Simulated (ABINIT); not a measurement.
## ABINIT run on CdS (R3m, 2 atoms in the cell): self-consistent single point

Level of theory: PBE, PAW (JTH v2.0 PBE PAW) (plane waves; ABINIT).

This input was run:

```
# CdS, JTH v2.0 PBE PAW
pp_dirpath "./"
pseudos "Cd.GGA_PBE-JTH.xml, S.GGA_PBE-JTH.xml"
acell 7.7380215452 7.7380215452 7.7380215452
rprim
         0.0000000000    0.7071067812    0.7071067812
         0.7071067812    0.0000000000    0.7071067812
         0.7071067812    0.7071067812    0.0000000000
natom 2
ntypat 2
znucl 48 16
typat 1 2
xcart
         0.0288676365    0.0288676365    0.0288676365
         1.4477250000    1.4477250000    1.4477250000
      Angstrom
ecut 571 eV
pawecutdg 1143 eV
pawxcdev 0
occopt 3
tsmear 0.02 eV
nband 14
kptopt 1
ngkpt 4 4 4
nshiftk 1
shiftk 0 0 0
nstep 80
tolvrs 1.0e-11
prtwf 0
prtden 0
enunit 2
```

Log, with long lists cut:

```
 Symmetries : space group R3 m (#160); Bravais hR (rhombohedral)

 -outvars: echo values of preprocessed input variables --------
            acell      7.7380215452E+00  7.7380215452E+00  7.7380215452E+00 Bohr
             ecut      2.09838648E+01 Hartree
           enunit           2
              ixc     -101130
         kptrlatt        4    0    0      0    4    0      0    0    4
          kptrlen      3.09520862E+01
            natom           2
            nband          14
            ngfft          32      32      32
          ngfftdg          48      48      48
             nkpt          13
            nstep          80
             nsym           6
           ntypat           2
           occopt           3
        pawecutdg      4.20044789E+01 Hartree
         pawxcdev           0
            rprim      0.0000000000E+00  7.0710678120E-01  7.0710678120E-01
                       7.0710678120E-01  0.0000000000E+00  7.0710678120E-01
                       7.0710678120E-01  7.0710678120E-01  0.0000000000E+00
          spgroup         160
           tolvrs      1.00000000E-11
           tsmear      7.34986508E-04 Hartree
            typat      1  2
           useylm           1
             xred      4.9850000217E-03  4.9850000217E-03  4.9850000217E-03
                       2.5000000109E-01  2.5000000109E-01  2.5000000109E-01
            znucl       48.00000   16.00000

== DATASET  1 ==================================================================

 Real(R)+Recip(G) space primitive vectors, cartesian coordinates (Bohr,Bohr^-1):
 R(1)=  0.0000000  5.4716075  5.4716075  G(1)= -0.0913808  0.0913808  0.0913808
 R(2)=  5.4716075  0.0000000  5.4716075  G(2)=  0.0913808 -0.0913808  0.0913808
 R(3)=  5.4716075  5.4716075  0.0000000  G(3)=  0.0913808  0.0913808 -0.0913808
 Unit cell volume ucvol=  3.2762332E+02 bohr^3
 Angles (23,13,12)=  6.00000000E+01  6.00000000E+01  6.00000000E+01 degrees

 Coarse grid specifications (used for wave-functions):

 getcut: wavevector=  0.0000  0.0000  0.0000  ngfft=  32  32  32
         ecut(hartree)=     20.984   => boxcut(ratio)=   2.00545

 Fine grid specifications (used for densities):

 getcut: wavevector=  0.0000  0.0000  0.0000  ngfft=  48  48  48
         ecut(hartree)=     42.004   => boxcut(ratio)=   2.12617

   5.23237762E+02                                ecore*ucvol(ha*bohr**3)

_setup2: Arith. and geom. avg. npw (full set) are    1505.516    1505.451

--- !BeginCycle
solver: {iscf: 17, nstep: 80, nline: 4, wfoptalg: 10, }
tolerances: {tolvrs: 1.00E-11, }
...

     iter   Etot(hartree)      deltaE(h)  residm     nres2
 ETOT  1  -57.871475164579    -5.787E+01 9.789E-02 5.753E+00
 ETOT  2  -57.919480145208    -4.800E-02 9.769E-02 7.451E-01
 ETOT  3  -57.918217020030     1.263E-03 1.186E-01 3.008E-01
 ETOT  4  -57.918786482494    -5.695E-04 3.440E-01 1.359E-01
 ETOT  5  -57.920361276360    -1.575E-03 2.249E-02 6.932E-03
 ETOT  6  -57.920383761081    -2.248E-05 1.067E-01 4.922E-03
   [... 14 lines left out ...]
 ETOT 21  -57.920403320540    -8.100E-13 2.549E-03 6.811E-11
 ETOT 22  -57.920403320541    -1.258E-12 1.650E-03 1.143E-11
 ETOT 23  -57.920403320541     1.279E-13 7.608E-04 2.301E-11
 ETOT 24  -57.920403320541     2.842E-13 7.378E-04 2.065E-11
 ETOT 25  -57.920403320541    -2.274E-13 3.828E-04 3.583E-12

 At SCF step   25       nres2   =  3.58E-12 < tolvrs=  1.00E-11 =>converged.

 Cartesian components of stress tensor (hartree/bohr^3)
  sigma(1 1)= -1.57467669E-04  sigma(3 2)= -2.74736084E-05
  sigma(2 2)= -1.57467669E-04  sigma(3 1)= -2.74736084E-05
  sigma(3 3)= -1.57467669E-04  sigma(2 1)= -2.74736084E-05

 ----iterations are completed or convergence reached----

 reduced coordinates (array xred) for    2 atoms
       0.004985000022      0.004985000022      0.004985000022
       0.250000001087      0.250000001087      0.250000001087
 cartesian forces (eV/Angstrom) at end:
    1     -0.17824143537052    -0.17824143537052    -0.17824143537052
    2      0.17824143537052     0.17824143537052     0.17824143537052
 frms,max,avg= 1.7824144E-01 1.7824144E-01  -5.785E-06 -5.785E-06 -5.785E-06 e/A
 length scales=  7.738021545200  7.738021545200  7.738021545200 bohr
              =  4.094784641298  4.094784641298  4.094784641298 angstroms
 Fermi (or HOMO) energy (hartree) =   0.16188   Average Vxc (hartree)=  -0.33152
 Eigenvalues (hartree) for nkpt=  13  k points:
 kpt#   1, nband= 14, wtk=  0.01563, kpt=  0.0000  0.0000  0.0000 (reduced coord)
  -0.31828   -0.14781   -0.14552   -0.14552   -0.12767   -0.12767    0.14098    0.14197
   0.14197    0.18442    0.38001    0.38001    0.38137    0.56256
      occupation numbers for kpt#   1
   2.00000    2.00000    2.00000    2.00000    2.00000    2.00000    2.00000    2.00000
   2.00000    0.00000    0.00000    0.00000    0.00000    0.00000
 prteigrs : prtvol=0 or 1, do not print more k-points.

 Fermi (or HOMO) energy (eV) =   4.40503   Average Vxc (eV)=  -9.02115
 Eigenvalues (   eV  ) for nkpt=  13  k points:
 kpt#   1, nband= 14, wtk=  0.01563, kpt=  0.0000  0.0000  0.0000 (reduced coord)
  -8.66089   -4.02216   -3.95985   -3.95985   -3.47405   -3.47405    3.83637    3.86322
   3.86322    5.01841   10.34058   10.34058   10.37757   15.30799
 prteigrs : prtvol=0 or 1, do not print more k-points.

--- !EnergyTerms
comment             : Components of total free energy in Hartree
kinetic             :  1.73125349872764E+01
hartree             :  1.41368122052840E+01
xc                  : -6.91334688772149E+00
Ewald energy        : -4.29790734276166E+01
psp_core            :  1.59707118228404E+00
local_psp           : -4.41283856565677E+01
spherical_terms     :  3.05398431110731E+00
internal            : -5.79204032859539E+01
'-kT*entropy'       : -1.75435351953072E-15
total_energy        : -5.79204032859539E+01
total_energy_eV     : -1.57609432714010E+03
...

-Cartesian components of stress tensor (GPa)         [Pressure=  4.6329E+00 GPa]
- sigma(1 1)= -4.63285798E+00  sigma(3 2)= -8.08301329E-01
- sigma(2 2)= -4.63285798E+00  sigma(3 1)= -8.08301329E-01
- sigma(3 3)= -4.63285798E+00  sigma(2 1)= -8.08301329E-01

 Calculation completed.
```

The run converged in 25 iterations.

The starting cell has typed, rounded lattice constants, without a prior relaxation at this level. Its lattice was rescaled by up to half a per cent. One atom was moved a little off its site on purpose. With a pressure of about 5 GPa the cell is away from its equilibrium volume at this level.

Cost on one core of a shared machine: roughly 30 s.
